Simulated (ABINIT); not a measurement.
Planning a run of ABINIT 10.8.3 on KI (Fm-3m). The input:

```
acell 3*1.0 Angstrom
rprim 
  0.000000000000 3.532775000000 3.532775000000
  3.532775000000 0.000000000000 3.532775000000
  3.532775000000 3.532775000000 -0.000000000000
ntypat 2
znucl 19 53
natom 2
typat 1 2
xred 
  0.000000000000 0.000000000000 0.000000000000
  0.500000000000 0.500000000000 0.500000000000
pp_dirpath "pseudos"
pseudos "K.upf, I.upf"
ecut 33
iscf -2
irdden 1
kptopt 0
nkpt 50
kpt 
  0.00000000 0.00000000 0.00000000
  0.06250000 0.00000000 0.06250000
  0.12500000 0.00000000 0.12500000
  0.18750000 0.00000000 0.18750000
  0.25000000 0.00000000 0.25000000
  0.31250000 0.00000000 0.31250000
  0.37500000 0.00000000 0.37500000
  0.43750000 0.00000000 0.43750000
  0.50000000 0.00000000 0.50000000
  0.51562500 0.03125000 0.51562500
  0.53125000 0.06250000 0.53125000
  0.54687500 0.09375000 0.54687500
  0.56250000 0.12500000 0.56250000
  0.57812500 0.15625000 0.57812500
  0.59375000 0.18750000 0.59375000
  0.60937500 0.21875000 0.60937500
  0.62500000 0.25000000 0.62500000
  0.37500000 0.37500000 0.75000000
  0.32812500 0.32812500 0.65625000
  0.28125000 0.28125000 0.56250000
  0.23437500 0.23437500 0.46875000
  0.18750000 0.18750000 0.37500000
  0.14062500 0.14062500 0.28125000
  0.09375000 0.09375000 0.18750000
  0.04687500 0.04687500 0.09375000
  0.00000000 0.00000000 0.00000000
  0.06250000 0.06250000 0.06250000
  0.12500000 0.12500000 0.12500000
  0.18750000 0.18750000 0.18750000
  0.25000000 0.25000000 0.25000000
  0.31250000 0.31250000 0.31250000
  0.37500000 0.37500000 0.37500000
  0.43750000 0.43750000 0.43750000
  0.50000000 0.50000000 0.50000000
  0.50000000 0.46875000 0.53125000
  0.50000000 0.43750000 0.56250000
  0.50000000 0.40625000 0.59375000
  0.50000000 0.37500000 0.62500000
  0.50000000 0.34375000 0.65625000
  0.50000000 0.31250000 0.68750000
  0.50000000 0.28125000 0.71875000
  0.50000000 0.25000000 0.75000000
  0.50000000 0.21875000 0.71875000
  0.50000000 0.18750000 0.68750000
  0.50000000 0.15625000 0.65625000
  0.50000000 0.12500000 0.62500000
  0.50000000 0.09375000 0.59375000
  0.50000000 0.06250000 0.56250000
  0.50000000 0.03125000 0.53125000
  0.50000000 0.00000000 0.50000000
istwfk *1
nband 15
nbdbuf 2
tolwfr 1e-08
nstep 40
prtwf 0
prtvol 0
indata_prefix "in"
outdata_prefix "out"
tmpdata_prefix "tmp"
```

```sh
OMP_NUM_THREADS=1 mpirun -n 4 abinit run.abi > log
```

Q: How long will it take on 4 MPI ranks of Intel Xeon Platinum 8259CL at 2.50GHz (Skylake/Cascade Lake), shared host, and how much memory?

It took 30 s; on shared hardware allow 15 s to 61 s. Peak host memory was 0.37 GiB.

[Paths, hosts, dates, memory and timing lines, banners, echoed tables and standing remarks are left out of the program output.]

[Logs are printed without paths, hosts, clocks, repeated set-up lines and the standing remarks that a program may print on its own settings, such as how far it seeks lower states.]

[Runs of the session that timed out or met a known fault of the program may be left out.]

[Hosts, paths, dates, database ids (printed as entryN), source tags and the programs' standing remarks are cut or masked in the printed files.]

[G0W0 gaps are taken among the corrected bands and points alone; a level outside them can change the order at an edge.]

[Where the unnamed code stands beside ABINIT at settings called matched, ABINIT's density can come from a denser mesh and the files from another edition; pairs whose starting gaps differed by over 0.03 eV were left out, so agreement reads better than it is.]
